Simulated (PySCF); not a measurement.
Gas-phase reaction: SnCl₄ → SnCl₃ + Cl

Energies from PySCF, thermal terms from the rigid-rotor harmonic-oscillator model, ideal gas at 1 bar. † marks an energy on the PBE0/def2-TZVP geometry and frequencies; other levels use their own. MP2 and CCSD(T) freeze the core. Open shells (unrestricted): SnCl₃ (multiplicity 2), Cl (multiplicity 2); the rest are closed-shell singlets. Spin-orbit splitting is ignored; it lowers the true energy and changes the entropy of Cl. B3LYP is the form with VWN-RPA correlation. Sn: scalar-relativistic def2 core potential, no spin-orbit coupling. SnCl₃: computed as isolated molecules; such fragments, hydroxides, amides, oligomers or adducts are transient or little studied in the gas. MP2 isn't extrapolated to the basis-set limit. CCSD(T) isn't extrapolated to the basis-set limit.

```tsv
level	ΔH°(298 K), kJ
B3LYP/def2-TZVP†	(withheld)
BLYP/def2-TZVP†	(withheld)
CCSD(T)/def2-SVP†	325
HF/def2-TZVP†	251
M06-2X/def2-TZVP†	(withheld)
MP2/def2-SVP†	343
PBE0/def2-SVP†	328
PBE0/def2-TZVP	336
r2SCAN/def2-TZVP†	(withheld)
LDA/def2-TZVP†	387
ωB97X-V/def2-TZVP†	356
```

Task: Some entries are withheld; supply them.

Result: 
- B3LYP/def2-TZVP†, ΔH°(298 K), kJ: 310
- BLYP/def2-TZVP†, ΔH°(298 K), kJ: 295
- M06-2X/def2-TZVP†, ΔH°(298 K), kJ: 345
- r2SCAN/def2-TZVP†, ΔH°(298 K), kJ: 337
